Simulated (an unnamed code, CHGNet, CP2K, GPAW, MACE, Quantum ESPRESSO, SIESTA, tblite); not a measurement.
# GPAW on BaH9IO5 (P-1) (64 atoms): settings against a plane-wave reference, part 2 of 2

Wanted: GPAW inputs and outputs for BaH9IO5 (P-1) (64 atoms), checked against a plane-wave reference.

Program: GPAW 26.7.0; the method stands at each step. Banners, paths, timers and routine set-up lines are dropped from the logs unmarked, and long logs keep their key lines alone; longer cuts are marked.

So far. Step 3 (RPBE, LCAO dzp, h 0.18 Å): Against the first run (34 %), the force difference from the reference is 30 %; another functional landing nearer a PBE reference means that errors partly cancel. Step 4 (PBE, LCAO szp(dzp), h 0.18 Å): Against the first run (34 %), the force difference from the reference is 116 %, with 424 basis functions against 608: the smaller basis costs accuracy.

## Step 5: PBE, LCAO dzp, h 0.18 Å, other mixer settings

Method: Kohn-Sham DFT, PBE, PAW, atomic orbitals (dzp).

The input, run.py:

```python
import numpy as np
from ase.io import read
from gpaw import GPAW, FermiDirac, Mixer

atoms = read("structure.xyz")
atoms.calc = GPAW(
    mode="lcao",
    basis="dzp",
    h=0.18,
    xc="PBE",
    kpts={"size": (1, 1, 1), "gamma": True},
    occupations=FermiDirac(0.05),
    mixer=Mixer(0.1, 5, 50),
    maxiter=200,
    symmetry={"point_group": False},
    txt="gpaw.txt",
)
energy = atoms.get_potential_energy(force_consistent=True)
forces = atoms.get_forces()
print(f"energy {energy:.6f} eV")
print("forces (eV/A)")
for i, (a, f) in enumerate(zip(atoms, forces)):
    print(f"{i:4d} {a.symbol:2s} {f[0]:10.5f} {f[1]:10.5f} {f[2]:10.5f}")
print(f"Fermi level {atoms.calc.get_fermi_level():.4f} eV")
for k in range(len(atoms.calc.get_ibz_k_points())):
    for s in range(atoms.calc.get_number_of_spins()):
        e = atoms.calc.get_eigenvalues(kpt=k, spin=s)
        n = np.searchsorted(e, atoms.calc.get_fermi_level())
        print(f"k {k} spin {s} levels about the Fermi level:", np.round(e[max(n - 6, 0):n], 4).tolist(), "|", np.round(e[n:n + 6], 4).tolist())
```

The input, structure.xyz:

```xyz
64
Lattice="12.56200 0.00000 0.00000 -0.13646 8.05984 0.00000 -2.35585 -0.10649 7.76792" Properties=species:S:1:pos:R:3 pbc="T T T"
[... 64 atom lines left out: the same atoms as in the first run ...]
```

Command:

```
$ OMP_NUM_THREADS=1 python run.py > output.txt
```

The log of the run:

```text
energy -298.925569 eV
forces (eV/A)
   0 Ba    0.10887    0.17034    0.29697
   1 Ba   -0.31898    0.13296    0.20742
   2 H     1.10514    0.01762    2.27057
   3 H    -1.20284    0.21158   -3.00131
   4 H     0.53968    1.27103   -0.08974
   5 H    -0.17636   -0.91290   -0.23566
   6 H     1.20664   -0.08400    1.30720
   7 H    -1.05469    0.67920   -1.33586
   8 H    -1.63815   -0.04304    1.71447
   9 H    -0.07751   -0.48096    0.11675
  10 H     0.60382   -0.03307   -0.11665
  11 H     0.73151   -0.37526   -0.38592
  12 H    -0.17949    1.04979    0.25035
  13 H     0.35460   -1.90498   -0.29011
  14 H     0.20303   -0.89125    0.18637
  15 H     1.57180   -3.80892    0.20146
  16 H    -0.22252   -0.62661    0.20477
  17 H     0.10989   -1.16259   -0.15565
  18 H    -0.58390   -3.34757   -0.88927
  19 H     0.04412    2.39602    0.56041
  20 I     0.08712   -0.00516    0.04761
  21 I     0.03542   -0.02936   -0.00802
  22 O     1.15252   -1.29360   -1.53397
  23 O     0.32212    1.29757   -0.20220
[...]
56 O    -1.77223   -1.17098   -5.94502
  57 O    -2.62095    5.51165   -1.18581
  58 O    -0.61340    0.39160    0.17960
  59 O    -0.23620    1.69091   -0.03366
  60 O     1.75221   -1.44839    1.22631
  61 O     2.04421   -1.87496    2.60078
  62 O    -0.32660   -1.77245    0.12995
  63 O     1.01729   -2.72641   -0.33266
Fermi level 3.2102 eV
k 0 spin 0 levels about the Fermi level: [0.8108, 0.9464, 0.9546, 1.0896, 1.3399, 1.4859] | [5.0733, 6.4862, 6.5839, 6.6917, 6.7891, 6.8139]
```

gpaw.txt:

```text
Input parameters:
  mode=LCAO(),
  basis={'default': 'dzp'},
  h=0.18,
  kpts=MonkhorstPack(size=(1, 1, 1), gamma=True),
  maxiter=200,
  mixer=Pulay(name='pulay', nmaxold=5, beta=0.1, weight=50, sigma=0.015, g_ss=None),
  occupations=Occupations(name='fermi-dirac', width=0.05, fixmagmom=False),
  symmetry=Symmetry(point_group=False),
  xc=XC(name='PBE')
Unit cell  # Å
[... lines left out ...]
  Fermi-Dirac:
[... lines left out ...]
convergence criteria:
- Maximum [total energy] change in last 3 cyles: 0.0005 eV / valence electron
[... lines left out ...]
Converged in 13 steps
[... lines left out ...]
  Free energy:    -298.925569
  Extrapolated:   -298.925569
dipole moment: (-0.208663, -0.714898, 0.062961)  # |e|*Ang
Fermi level: 3.210
Eigenvalues  # (at kpt = [0.000, 0.000, 0.000])
| band index |      eig [eV] | occ [0-2] |
|------------|---------------|-----------|
|          0 |       -24.774 |     2.000 |
|        ... |               |           |
|        104 |         0.730 |     2.000 |
|        105 |         0.764 |     2.000 |
[...]
|        119 |         6.912 |     0.000 |
|        ... |               |           |
|        138 |         8.832 |     0.000 |
Gap: 3.587 eV
Transition (v -> c):
  (s=0, k=0, n=111, [0.00, 0.00, 0.00]) -> (s=0, k=0, n=112, [0.00, 0.00, 0.00])
No difference between direct/indirect transitions
```

Against the reference:

```
r.m.s. force component                           : 1.582 eV/Å
r.m.s. difference of force components            : 445.4 meV/Å
longest difference of force vectors              : 1297 meV/Å
force difference over r.m.s. force               : 34.16 %
slope of forces against the reference's          : 1.178
correlation of force components                  : 0.9707
gap (highest filled to lowest empty level) : 3.587 eV
gap difference                                   : 0.0329 eV
energy less the same-level run's                 : 0 meV/atom
r.m.s. force difference from the same-level run  : 0.594 meV/Å
```

This run lies far from the reference in forces at the same functional. Basis and potentials both differ; the latter hold 224 valence electrons against the reference's 264.

Against the first run (34 %), the force difference from the reference is 34 % (13 SCF steps against 9): another solver or mixer reaches the same state.

## Step 6: PBE, LCAO sz(dzp), h 0.18 Å

Method: Kohn-Sham DFT, PBE, PAW, atomic orbitals (sz(dzp)).

Edit run.py of step 5 so:

```diff
@@ -2,3 +2,3 @@
 from ase.io import read
-from gpaw import GPAW, FermiDirac, Mixer
+from gpaw import GPAW, FermiDirac
 
@@ -7,3 +7,3 @@
     mode="lcao",
-    basis="dzp",
+    basis="sz(dzp)",
     h=0.18,
@@ -12,3 +12,2 @@
     occupations=FermiDirac(0.05),
-    mixer=Mixer(0.1, 5, 50),
     maxiter=200,
```

structure.xyz is that of step 5.

The log of the run:

```text
energy -251.227205 eV
forces (eV/A)
   0 Ba   -0.10323   -0.31156    0.48244
   1 Ba   -0.23987    0.65649   -0.03491
   2 H     2.70257   -0.52774    6.10460
   3 H    -2.82685    1.26889   -6.75350
   4 H     2.00442    5.02294   -0.51480
   5 H    -1.76812   -4.43652    0.20220
[...]
61 O     3.61428   -5.34759    4.59778
  62 O    -2.47122    1.38153    0.87071
  63 O     3.21642   -6.25183   -0.85162
Fermi level 3.4318 eV
k 0 spin 0 levels about the Fermi level: [1.3029, 1.3951, 1.4332, 1.5378, 1.7963, 1.9568] | [5.7654, 7.1386, 7.2337, 7.5118, 7.6159, 7.704]
```

gpaw.txt:

```text
Input parameters:
  mode=LCAO(),
  basis={'default': 'sz(dzp)'},
  h=0.18,
  kpts=MonkhorstPack(size=(1, 1, 1), gamma=True),
  maxiter=200,
  occupations=Occupations(name='fermi-dirac', width=0.05, fixmagmom=False),
[... lines left out ...]
  Fermi-Dirac:
[... lines left out ...]
convergence criteria:
- Maximum [total energy] change in last 3 cyles: 0.0005 eV / valence electron
[... lines left out ...]
Converged in 9 steps
[... lines left out ...]
  Free energy:    -251.227205
[... lines left out ...]
Fermi level: 3.432
[... lines left out ...]
|        ... |               |           |
|        138 |        10.218 |     0.000 |
Gap: 3.809 eV
Transition (v -> c):
  (s=0, k=0, n=111, [0.00, 0.00, 0.00]) -> (s=0, k=0, n=112, [0.00, 0.00, 0.00])
No difference between direct/indirect transitions
```

Numbers from this run, and their distance from the reference:

| Quantity | Value |
| --- | --- |
| r.m.s. force component | 3.476 eV/Å |
| r.m.s. difference of force components | 2677 meV/Å |
| longest difference of force vectors | 6249 meV/Å |
| force difference over r.m.s. force | 205.3 % |
| slope of forces against the reference's | 1.946 |
| correlation of force components | 0.73 |
| gap (highest filled to lowest empty level) | 3.809 eV |
| gap difference | 0.2541 eV |

This is a coarse setting, run to see what it loses.

Against the first run (34 %), the force difference from the reference is 205 %, with 184 basis functions against 608: the smaller basis costs accuracy.

## Step 7: All runs compared

Differences are against the plane-wave reference, forces as r.m.s. over components; share is that over the reference's r.m.s. force, slope the least-squares factor from reference forces to these. Total energies of different programs have different zeros and aren't compared.

```tsv
run	Δ force, r.m.s. (meV/Å)	share (%)	slope	Δ gap (eV)
reference	-	-	-	-
GPAW PBE, LCAO dzp, h 0.18 Å	445	34.2	1.178	0.0332
GPAW RPBE, LCAO dzp, h 0.18 Å	389	29.8	1.161	0.245
GPAW PBE, LCAO szp(dzp), h 0.18 Å (coarse)	1516	116	1.529	0.196
GPAW PBE, LCAO dzp, h 0.18 Å, other mixer settings	445	34.2	1.178	0.0329
GPAW PBE, LCAO sz(dzp), h 0.18 Å (coarse)	2677	205	1.946	0.254
```

Rows marked coarse were listed beforehand as settings not expected to be converged; some can still land near the reference.

Within one program, basis, potentials and functional, energies share a zero. Each run against its twin at the usual cutoff or grid and solver:

```tsv
run	twin	Δ energy (meV/atom)	Δ force, r.m.s. (meV/Å)
GPAW PBE, LCAO dzp, h 0.18 Å, other mixer settings	LCAO dzp, h 0.18 Å	0	0.594
```

## Step 8: What came out

| Item | Value |
| --- | --- |
| nearest in forces | GPAW RPBE, LCAO dzp, h 0.18 Å, 30 % |

What this shows: The PBE runs in local orbitals, coarse settings apart, differ by 34 % in each run; basis, grid and potentials can all enter. Rows with another functional or a dispersion term differ by 30 % (GPAW RPBE, LCAO dzp, h 0.18 Å), which mixes the change of model with differences of basis and potentials. Runs with settings chosen to be coarse differ by 116 % (GPAW PBE, LCAO szp(dzp), h 0.18 Å) to 205 % (GPAW PBE, LCAO sz(dzp), h 0.18 Å), their programs' other errors included. GPAW PBE, LCAO dzp, h 0.18 Å stiffens the forces by a factor of 1.18 while following their directions (correlation 0.971). At the same functional, gaps differ from the reference's 3.55 eV by between +0.03 and +0.25 eV. These are spacings on the run's k-points, which needn't hold the band edges. The potentials hold different valence shells: 264 electrons in the reference, 224 in GPAW; this bears on differences. The reference's pressure of 2.6 GPa belongs to a cell and atoms that aren't relaxed at this level. The electronic-structure runs sample only Γ, in a cell whose shortest periodic width is 8 Å. Spin–orbit coupling is left out, which matters for the levels of the heavy elements.

[Also dropped from logs without a mark: logging warnings of Python, and SIESTA's first energy breakdown and zero terms.]

[Logs are printed without paths, hosts, clocks, repeated set-up lines and the standing remarks that a program may print on its own settings, such as how far it seeks lower states.]

[Hosts, paths, dates, database ids (printed as entryN), source tags and the programs' standing remarks are cut or masked in the printed files.]

[This study's Quantum ESPRESSO runs used version 7.5.]
